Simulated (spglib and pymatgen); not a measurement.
Space group R-3, hexagonal axes (No. 148); a = b = 5.5699 Å, c = 14.3129 Å, α = β = 90.00°, γ = 120.00°

| atom | site | symmetry | x | y | z |
|---|---|---|---|---|---|
| Ca | 3b | -3. | 0.0000 | 0.0000 | 0.5000 |
| Ti | 3a | -3. | 0.0000 | 0.0000 | 0.0000 |
| F | 18f | 1 | 0.2409 | 0.2993 | 0.0757 |

Task: Expand the sites to the full conventional cell.

Result: 24 atoms, in fractional coordinates:

```json
[
 {"atom": "Ca", "x": "0.0000", "y": "0.0000", "z": "0.5000"},
 {"atom": "Ca", "x": "0.3333", "y": "0.6667", "z": "0.1667"},
 {"atom": "Ca", "x": "0.6667", "y": "0.3333", "z": "0.8333"},
 {"atom": "Ti", "x": "0.0000", "y": "0.0000", "z": "0.0000"},
 {"atom": "Ti", "x": "0.3333", "y": "0.6667", "z": "0.6667"},
 {"atom": "Ti", "x": "0.6667", "y": "0.3333", "z": "0.3333"},
 {"atom": "F", "x": "0.0340", "y": "0.6083", "z": "0.7424"},
 {"atom": "F", "x": "0.0584", "y": "0.7591", "z": "0.0757"},
 {"atom": "F", "x": "0.0924", "y": "0.3674", "z": "0.5910"},
 {"atom": "F", "x": "0.2409", "y": "0.2993", "z": "0.0757"},
 {"atom": "F", "x": "0.2749", "y": "0.9076", "z": "0.5910"},
 {"atom": "F", "x": "0.2993", "y": "0.0584", "z": "0.9243"},
 {"atom": "F", "x": "0.3674", "y": "0.2749", "z": "0.4090"},
 {"atom": "F", "x": "0.3917", "y": "0.4258", "z": "0.7424"},
 {"atom": "F", "x": "0.4258", "y": "0.0340", "z": "0.2576"},
 {"atom": "F", "x": "0.5742", "y": "0.9660", "z": "0.7424"},
 {"atom": "F", "x": "0.6083", "y": "0.5742", "z": "0.2576"},
 {"atom": "F", "x": "0.6326", "y": "0.7251", "z": "0.5910"},
 {"atom": "F", "x": "0.7007", "y": "0.9416", "z": "0.0757"},
 {"atom": "F", "x": "0.7251", "y": "0.0924", "z": "0.4090"},
 {"atom": "F", "x": "0.7591", "y": "0.7007", "z": "0.9243"},
 {"atom": "F", "x": "0.9076", "y": "0.6326", "z": "0.4090"},
 {"atom": "F", "x": "0.9416", "y": "0.2409", "z": "0.9243"},
 {"atom": "F", "x": "0.9660", "y": "0.3917", "z": "0.2576"}
]
```

Coordinates from mp-1390902 of the Materials Project (computed, not measured). By spglib and pymatgen, symprec 0.01 Å.
